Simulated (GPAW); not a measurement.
# Settings that the conductance of a C4 chain between two Pt chains needs

How do the numerical settings move the conductance of a C4 chain between two Pt chains?

Calculated with GPAW 26.7.0; GPAW LCAO, PAW setups; Landauer transmission from Green's functions with principal layers (ASE), zero bias.

Report form: the programs' logs are mostly left out.

### 1. The starting structure

The cell holds 18 atoms: 14 Pt and 4 C. Cell: a = 9.000 Å, b = 9.000 Å, c = 38.631 Å, α = 90.0°, β = 90.0°, γ = 90.0°. Regions: left lead, 7 atoms (7 Pt); channel, 4 atoms (4 C); right lead, 7 atoms (7 Pt). Vacuum lies along a and b. The structure is stacked along c, and the current runs across the ab planes.

### 2. The reference run

All settings start at ordinary values; they are then varied in turn, with meshes following the cell where its length changes.

Input file run.py:

```python
import json
import numpy as np
from ase import Atoms
from ase.transport.calculators import TransportCalculator
from gpaw import GPAW, FermiDirac
from gpaw.lcao.tools import get_lcao_hamiltonian
from scipy.linalg import eigh

# The junction with lead layers at both ends, along the third cell vector
device = Atoms(
    ['Pt', 'Pt', 'Pt', 'Pt', 'Pt', 'Pt', 'Pt', 'C', 'C', 'C', 'C', 'Pt', 'Pt', 'Pt', 'Pt', 'Pt', 'Pt', 'Pt'],
    positions=[
        [4.50000, 4.50000, 1.20000],
        [4.50000, 4.50000, 3.60000],
        [4.50000, 4.50000, 6.00000],
        [4.50000, 4.50000, 8.40000],
        [4.50000, 4.50000, 10.80000],
        [4.50000, 4.50000, 13.20000],
        [4.50000, 4.50000, 15.60000],
        [4.50000, 4.50000, 17.41570],
        [4.50000, 4.50000, 18.64570],
        [4.50000, 4.50000, 19.98570],
        [4.50000, 4.50000, 21.21570],
        [4.50000, 4.50000, 23.03140],
        [4.50000, 4.50000, 25.43140],
        [4.50000, 4.50000, 27.83140],
        [4.50000, 4.50000, 30.23140],
        [4.50000, 4.50000, 32.63140],
        [4.50000, 4.50000, 35.03140],
        [4.50000, 4.50000, 37.43140]],
    cell=[[9.0, 0.0, 0.0], [0.0, 9.0, 0.0], [0.0, 0.0, 38.6314]],
    pbc=True)

# One principal layer of the lead: the first 5 atoms of the device
lead = Atoms(
    ['Pt', 'Pt', 'Pt', 'Pt', 'Pt'],
    positions=[
        [4.50000, 4.50000, 1.20000],
        [4.50000, 4.50000, 3.60000],
        [4.50000, 4.50000, 6.00000],
        [4.50000, 4.50000, 8.40000],
        [4.50000, 4.50000, 10.80000]],
    cell=[[9.0, 0.0, 0.0], [0.0, 9.0, 0.0], [0.0, 0.0, 12.0]],
    pbc=True)

settings = dict(mode='lcao', basis='dzp', xc='PBE', h=0.2,
                occupations=FermiDirac(0.1), maxiter=250,
                mixer=dict(beta=0.1, nmaxold=8, weight=100.0),
                convergence=dict(density=0.0001))
energies = np.arange(-2, 2 + 1e-9, 0.05)
eta = 0.0001
n1, n2 = 1, 1
# k and -k transmit alike, so half of the mesh across the current serves
mesh = [(i, j) for i in range(n1) for j in range(n2) if (i, j) <= (-i % n1, -j % n2)]
weights = np.array([1 if (i, j) == (-i % n1, -j % n2) else 2 for i, j in mesh]) / (n1 * n2)

# [... helper functions left out ...]
fermi_lead = ground_state(lead, (1, 1, 10), 'lead.txt')
fermi_device = ground_state(device, (1, 1, 2), 'device.txt')
# [... loop over the mesh left out, but for ...]
        # Shift the lead onto the potential of the device's first layer
        shift = ((H[:, 0, 0] - H0[:, 0, 0]) / S0[0, 0]).real.mean()
# [...]
kT = 8.617333e-5 * 77
bias = [0.1, 0.2, 0.5, 1.0, 1.5, 2.0]
# [... integrals and printing left out ...]
```

Run with:

```sh
$ OMP_NUM_THREADS=1 OPENBLAS_NUM_THREADS=2 python run.py
```

Elapsed: 3.5 min, on 2 threads of Intel Xeon Platinum 8488C (Sapphire Rapids), shared host; peak memory 1.4 GiB.

Numbers from this step:

```
conductance                                    : 2.001 G₀
largest coupling past the next principal layer : 8.09e-6 eV
largest misfit of the first principal layer    : 0.1509 eV
shift that aligns the lead                     : 0.01560 eV
basis functions of the junction                : 430
basis functions of a principal layer           : 135
transmission at the Fermi level (one spin)     : 2.001
```

One spin. Transmission, zone mean against energy, zero at the Fermi level:

| energy (eV) | transmission, zone mean |
| --- | --- |
| -2.000 | 1.90 |
| -1.800 | 1.86 |
| -1.600 | 1.85 |
| -1.400 | 1.86 |
| -1.200 | 1.86 |
| -1.000 | 1.86 |
| -0.800 | 1.87 |
| -0.600 | 1.89 |
| -0.400 | 1.93 |
| -0.200 | 1.98 |
| 0.000 | 2.00 |
| 0.050 | 2.00 |
| 0.200 | 1.99 |
| 0.400 | 1.96 |
| 0.600 | 1.62 |
| 0.800 | 0.00105 |
| 1.000 | 8.7e-4 |
| 1.200 | 7.6e-4 |
| 1.400 | 7.0e-4 |
| 1.600 | 6.5e-4 |
| 1.800 | 6.3e-4 |
| 2.000 | 6.1e-4 |

Not self-consistent under bias; the bias window is split evenly. The current through one cell, from the zero-bias transmission by bias:

| bias (V) | current through one cell, from the zero-bias transmission (μA) |
| --- | --- |
| 0.100 | 15.5 |
| 0.200 | 31.0 |
| 0.500 | 77.2 |
| 1.000 | 153 |
| 1.500 | 213 |
| 2.000 | 249 |

Couplings past the next layer reach 8.1e-6 eV, small enough to drop; the matrix elements of the cell's first layer differ from the bulk lead's by up to 0.15 eV. That layer keeps its own values in the calculation, and only beyond it is the lead taken as perfect. The Fermi levels of lead and junction count from different zeros of potential, one for each periodic cell; with both set to zero, the small remaining shift is what aligns them. Without spin-orbit coupling, which is large for these atoms, channel counts and T are those of the scalar-relativistic bands. By hand: G = 2.001 × 77.48 μS = 155 μS, a resistance of 6.45 kΩ; at 0.1 V a linear junction would pass 15.5 μA, and the integral over the bias window gives 15.5 μA.

### 3. Varying the lead periods between scatterer and principal layer, 14 atoms: buffer = 0

Lead periods next to the scatterer let its potential die away before the semi-infinite lead is joined.

System of this step: C4 chain between two Pt chains. The cell holds 14 atoms: 10 Pt and 4 C. Its edges and angles: a = 9.000 Å, b = 9.000 Å, c = 29.031 Å, α = 90.0°, β = 90.0°, γ = 90.0°. Regions: left lead, 5 atoms (5 Pt); channel, 4 atoms (4 C); right lead, 5 atoms (5 Pt). Vacuum lies along a and b. The structure is stacked along c, and the current runs across the ab planes.

run.py: that of step 2 with these lines changed.

```diff
@@ -10,3 +10,3 @@
 device = Atoms(
-    ['Pt', 'Pt', 'Pt', 'Pt', 'Pt', 'Pt', 'Pt', 'C', 'C', 'C', 'C', 'Pt', 'Pt', 'Pt', 'Pt', 'Pt', 'Pt', 'Pt'],
+    ['Pt', 'Pt', 'Pt', 'Pt', 'Pt', 'C', 'C', 'C', 'C', 'Pt', 'Pt', 'Pt', 'Pt', 'Pt'],
     positions=[
@@ -17,16 +17,12 @@
         [4.50000, 4.50000, 10.80000],
-        [4.50000, 4.50000, 13.20000],
-        [4.50000, 4.50000, 15.60000],
-        [4.50000, 4.50000, 17.41570],
-        [4.50000, 4.50000, 18.64570],
-        [4.50000, 4.50000, 19.98570],
-        [4.50000, 4.50000, 21.21570],
+        [4.50000, 4.50000, 12.61570],
+        [4.50000, 4.50000, 13.84570],
+        [4.50000, 4.50000, 15.18570],
+        [4.50000, 4.50000, 16.41570],
+        [4.50000, 4.50000, 18.23140],
+        [4.50000, 4.50000, 20.63140],
         [4.50000, 4.50000, 23.03140],
         [4.50000, 4.50000, 25.43140],
-        [4.50000, 4.50000, 27.83140],
-        [4.50000, 4.50000, 30.23140],
-        [4.50000, 4.50000, 32.63140],
-        [4.50000, 4.50000, 35.03140],
-        [4.50000, 4.50000, 37.43140]],
-    cell=[[9.0, 0.0, 0.0], [0.0, 9.0, 0.0], [0.0, 0.0, 38.6314]],
+        [4.50000, 4.50000, 27.83140]],
+    cell=[[9.0, 0.0, 0.0], [0.0, 9.0, 0.0], [0.0, 0.0, 29.0314]],
     pbc=True)
@@ -58,3 +54,3 @@
 fermi_lead = ground_state(lead, (1, 1, 10), 'lead.txt')
-fermi_device = ground_state(device, (1, 1, 2), 'device.txt')
+fermi_device = ground_state(device, (1, 1, 3), 'device.txt')
 # [... loop over the mesh left out, but for ...]
```

The job ended after 1.7 min (2 threads; peak memory 1.1 GiB).

This step gave:

| Property | Result |
| --- | --- |
| largest misfit of the first principal layer | 1.386 eV |
| shift that aligns the lead | -0.04494 eV |
| basis functions of the junction | 322 |
| transmission at the Fermi level (one spin) | 2.002 |

One spin. The transmission, zone mean by energy, zero at the Fermi level:

```csv
energy (eV),"transmission, zone mean"
-2.00,1.89
-1.90,1.87
-1.80,1.86
-1.70,1.85
-1.55,1.86
-1.45,1.86
-1.35,1.87
-1.25,1.88
-1.15,1.88
-1.05,1.89
-0.90,1.89
-0.80,1.89
-0.70,1.89
-0.60,1.89
-0.50,1.90
-0.40,1.92
-0.25,1.95
-0.15,1.98
-0.05,2.00
0.00,2.00
0.05,2.00
0.15,1.99
0.25,1.97
0.40,1.91
0.50,1.87
0.60,1.86
0.70,0.00117
0.80,0.00103
0.90,9.3e-4
1.05,8.3e-4
1.15,7.8e-4
1.25,7.5e-4
1.35,7.2e-4
1.45,6.9e-4
1.55,6.7e-4
1.70,6.5e-4
1.80,6.3e-4
1.90,6.2e-4
2.00,6.1e-4
```

Not self-consistent under bias; the bias window is split evenly. Current through one cell, from the zero-bias transmission against bias:

| bias (V) | current through one cell, from the zero-bias transmission (μA) |
| --- | --- |
| 0.100 | 15.5 |
| 0.200 | 31.0 |
| 0.500 | 77.0 |
| 1.000 | 151 |
| 1.500 | 211 |
| 2.000 | 247 |

The conductance equals that of the base run to 0.2 %. Couplings past the next layer reach 8.1e-6 eV, small enough to drop; the matrix elements of the cell's first layer differ from the bulk lead's by up to 1.4 eV. That layer keeps its own values in the calculation, and only beyond it is the lead taken as perfect.

### 4. Lead periods between scatterer and principal layer, 16 atoms: buffer = 1

System of this step: C4 chain between two Pt chains. The cell holds 16 atoms: 12 Pt and 4 C. Cell: a = 9.000 Å, b = 9.000 Å, c = 33.831 Å, α = 90.0°, β = 90.0°, γ = 90.0°. Regions: left lead, 6 atoms (6 Pt); channel, 4 atoms (4 C); right lead, 6 atoms (6 Pt). Vacuum lies along a and b. The structure is stacked along c, and the current runs across the ab planes.

run.py: that of step 3 with these lines changed.

```diff
@@ -10,3 +10,3 @@
 device = Atoms(
-    ['Pt', 'Pt', 'Pt', 'Pt', 'Pt', 'C', 'C', 'C', 'C', 'Pt', 'Pt', 'Pt', 'Pt', 'Pt'],
+    ['Pt', 'Pt', 'Pt', 'Pt', 'Pt', 'Pt', 'C', 'C', 'C', 'C', 'Pt', 'Pt', 'Pt', 'Pt', 'Pt', 'Pt'],
     positions=[
@@ -17,7 +17,7 @@
         [4.50000, 4.50000, 10.80000],
-        [4.50000, 4.50000, 12.61570],
-        [4.50000, 4.50000, 13.84570],
-        [4.50000, 4.50000, 15.18570],
-        [4.50000, 4.50000, 16.41570],
-        [4.50000, 4.50000, 18.23140],
+        [4.50000, 4.50000, 13.20000],
+        [4.50000, 4.50000, 15.01570],
+        [4.50000, 4.50000, 16.24570],
+        [4.50000, 4.50000, 17.58570],
+        [4.50000, 4.50000, 18.81570],
         [4.50000, 4.50000, 20.63140],
@@ -25,4 +25,6 @@
         [4.50000, 4.50000, 25.43140],
-        [4.50000, 4.50000, 27.83140]],
-    cell=[[9.0, 0.0, 0.0], [0.0, 9.0, 0.0], [0.0, 0.0, 29.0314]],
+        [4.50000, 4.50000, 27.83140],
+        [4.50000, 4.50000, 30.23140],
+        [4.50000, 4.50000, 32.63140]],
+    cell=[[9.0, 0.0, 0.0], [0.0, 9.0, 0.0], [0.0, 0.0, 33.8314]],
     pbc=True)
```

The job ended after 2.2 min (2 threads; peak memory 1.3 GiB).

Numbers from this step:

| Item | Value |
| --- | --- |
| largest misfit of the first principal layer | 0.1515 eV |
| shift that aligns the lead | 0.003496 eV |
| basis functions of the junction | 376 |
| transmission at the Fermi level (one spin) | 2.001 |
| open channels of the lead at the Fermi level (one spin) | 4 |

One spin. Table of transmission, zone mean by energy, zero at the Fermi level:

energy (eV), transmission, zone mean and a bar:
```
   -2.000       1.88 ############################
   -1.800       1.86 ############################
   -1.600       1.88 ############################
   -1.400       1.88 ############################
   -1.200       1.86 ############################
   -1.000       1.84 ############################
   -0.800       1.85 ############################
   -0.600       1.89 ############################
   -0.400       1.95 #############################
   -0.200       1.99 ##############################
    0.000       2.00 ##############################
    0.100       2.00 ##############################
    0.200       2.00 ##############################
    0.400       1.95 #############################
    0.600       1.61 ########################
    0.800       0.00 
    1.000       0.00 
    1.200       0.00 
    1.400       0.00 
    1.600       0.00 
    1.800       0.00 
    2.000       0.00
```

Crossings of the lead's bands, unfolded to its shortest repeat. The open channels, zone mean by energy, zero at the Fermi level:

```
energy (eV)  open channels, zone mean
      -2.00                         3
      -1.85                         3
      -1.70                         3
      -1.60                         3
      -1.45                         4
      -1.30                         4
      -1.15                         6
      -1.05                         4
      -0.90                         6
      -0.75                         6
      -0.60                         6
      -0.50                         6
      -0.35                         6
      -0.20                         4
      -0.05                         4
       0.00                         4
       0.05                         4
       0.20                         4
       0.35                         3
       0.50                         3
       0.60                         3
       0.75                         1
       0.90                         1
       1.05                         1
       1.15                         1
       1.30                         1
       1.45                         1
       1.60                         1
       1.70                         1
       1.85                         1
       2.00                         1
```

Not self-consistent under bias; the bias window is split evenly. The current through one cell, from the zero-bias transmission by bias:

```
bias (V)  current through one cell, from the zero-bias transmission (μA)
   0.100                                                            15.5
   0.200                                                            31.0
   0.500                                                            77.3
   1.000                                                             153
   1.500                                                             213
   2.000                                                             249
```

The conductance equals that of the base run to 0.2 %. Couplings past the next layer reach 8.1e-6 eV, small enough to drop; the matrix elements of the cell's first layer differ from the bulk lead's by up to 0.15 eV. That layer keeps its own values in the calculation, and only beyond it is the lead taken as perfect.

### 5. Varying the lead periods between scatterer and principal layer, 22 atoms: buffer = 4

System of this step: C4 chain between two Pt chains. The cell holds 22 atoms: 18 Pt and 4 C. Cell: a = 9.000 Å, b = 9.000 Å, c = 48.231 Å, α = 90.0°, β = 90.0°, γ = 90.0°. Regions: left lead, 9 atoms (9 Pt); channel, 4 atoms (4 C); right lead, 9 atoms (9 Pt). Vacuum lies along a and b. The structure is stacked along c, and the current runs across the ab planes.

run.py: that of step 4 with these lines changed.

```diff
@@ -10,3 +10,3 @@
 device = Atoms(
-    ['Pt', 'Pt', 'Pt', 'Pt', 'Pt', 'Pt', 'C', 'C', 'C', 'C', 'Pt', 'Pt', 'Pt', 'Pt', 'Pt', 'Pt'],
+    ['Pt', 'Pt', 'Pt', 'Pt', 'Pt', 'Pt', 'Pt', 'Pt', 'Pt', 'C', 'C', 'C', 'C', 'Pt', 'Pt', 'Pt', 'Pt', 'Pt', 'Pt', 'Pt', 'Pt', 'Pt'],
     positions=[
@@ -18,13 +18,19 @@
         [4.50000, 4.50000, 13.20000],
-        [4.50000, 4.50000, 15.01570],
-        [4.50000, 4.50000, 16.24570],
-        [4.50000, 4.50000, 17.58570],
-        [4.50000, 4.50000, 18.81570],
-        [4.50000, 4.50000, 20.63140],
-        [4.50000, 4.50000, 23.03140],
-        [4.50000, 4.50000, 25.43140],
+        [4.50000, 4.50000, 15.60000],
+        [4.50000, 4.50000, 18.00000],
+        [4.50000, 4.50000, 20.40000],
+        [4.50000, 4.50000, 22.21570],
+        [4.50000, 4.50000, 23.44570],
+        [4.50000, 4.50000, 24.78570],
+        [4.50000, 4.50000, 26.01570],
         [4.50000, 4.50000, 27.83140],
         [4.50000, 4.50000, 30.23140],
-        [4.50000, 4.50000, 32.63140]],
-    cell=[[9.0, 0.0, 0.0], [0.0, 9.0, 0.0], [0.0, 0.0, 33.8314]],
+        [4.50000, 4.50000, 32.63140],
+        [4.50000, 4.50000, 35.03140],
+        [4.50000, 4.50000, 37.43140],
+        [4.50000, 4.50000, 39.83140],
+        [4.50000, 4.50000, 42.23140],
+        [4.50000, 4.50000, 44.63140],
+        [4.50000, 4.50000, 47.03140]],
+    cell=[[9.0, 0.0, 0.0], [0.0, 9.0, 0.0], [0.0, 0.0, 48.2314]],
     pbc=True)
@@ -56,3 +62,3 @@
 fermi_lead = ground_state(lead, (1, 1, 10), 'lead.txt')
-fermi_device = ground_state(device, (1, 1, 3), 'device.txt')
+fermi_device = ground_state(device, (1, 1, 2), 'device.txt')
 # [... loop over the mesh left out, but for ...]
```

Wall time 4 min (2 threads); peak memory 1.7 GiB.

One spin. The transmission, zone mean by energy, zero at the Fermi level:

```
energy (eV)  transmission, zone mean
     -2.000                     1.91
     -1.800                     1.86
     -1.600                     1.84
     -1.400                     1.86
     -1.200                     1.88
     -1.000                     1.87
     -0.800                     1.86
     -0.600                     1.88
     -0.400                     1.94
     -0.200                     1.98
      0.000                     2.00
      0.100                     2.00
      0.200                     2.00
      0.400                     1.96
      0.600                     1.66
      0.800                  0.00104
      1.000                   8.6e-4
      1.200                   7.6e-4
      1.400                   7.0e-4
      1.600                   6.6e-4
      1.800                   6.3e-4
      2.000                   6.1e-4
```

The conductance equals that of the base run to 0.2 %. Couplings past the next layer reach 8.1e-6 eV, small enough to drop; the matrix elements of the cell's first layer differ from the bulk lead's by up to 0.11 eV. That layer keeps its own values in the calculation, and only beyond it is the lead taken as perfect.

[end of part 1 of 3]

[Logs are printed without paths, hosts, clocks, repeated set-up lines and the standing remarks that a program may print on its own settings, such as how far it seeks lower states.]

[Hosts, paths, dates, database ids (printed as entryN), source tags and the programs' standing remarks are cut or masked in the printed files.]
